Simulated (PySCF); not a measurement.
Gas-phase reaction: Sb + 3 HF = SbF₃ + 3 H

Energies from PySCF (xtb for GFN2), thermal terms from the rigid-rotor harmonic-oscillator model, ideal gas at 1 bar. † marks an energy on the PBE0/def2-TZVP geometry and frequencies; other levels use their own. MP2 and CCSD(T) freeze the core. Open shells (unrestricted): Sb (multiplicity 4), H (multiplicity 2); the rest are closed-shell singlets. GFN2 has no spin-polarisation term. Sb: scalar-relativistic def2 core potential, no spin-orbit coupling. MP2 isn't extrapolated to the basis-set limit; its ΔH°(298 K) is 392.4 kJ in def2-SVP and 381.5 kJ in def2-TZVPP. CCSD(T) isn't extrapolated to the basis-set limit; its ΔH°(298 K) is 434.2 kJ in def2-SVP and 403.6 kJ in def2-TZVPP. The harmonic model lacks anharmonicity and excited electronic states, which grow with temperature; levels with a mode under 35 cm⁻¹ are left out.

ΔH° and ΔS° at 298 K: CCSD(T)/def2-SVP† 434 kJ, -54 J/K; CCSD(T)/def2-TZVPP† 404 kJ, -54 J/K; GFN2-xTB 232 kJ, -40 J/K; HF/def2-TZVP† 354 kJ, -54 J/K; MP2/def2-SVP† 392 kJ, -54 J/K.

**Question.** With the heat capacities included, give log10 K (1 bar) at 500, 600, 800, 1200, 2000 K from CCSD(T)/def2-SVP†, CCSD(T)/def2-TZVPP†, GFN2-xTB, HF/def2-TZVP†, MP2/def2-SVP†.

**Answer.** 
```
T (K)  CCSD(T)/def2-SVP†  CCSD(T)/def2-TZVPP†  GFN2-xTB  HF/def2-TZVP†  MP2/def2-SVP†
-----  -----------------  -------------------  --------  -------------  -------------
500                -48.0                -44.8     -26.1          -39.7          -43.7
600                -40.4                -37.7     -21.9          -33.4          -36.7
800                -30.7                -28.7     -16.6          -25.5          -27.9
1200               -20.7                -19.4     -11.1          -17.3          -18.9
2000               -12.5                -11.7      -6.3          -10.4          -11.4
```
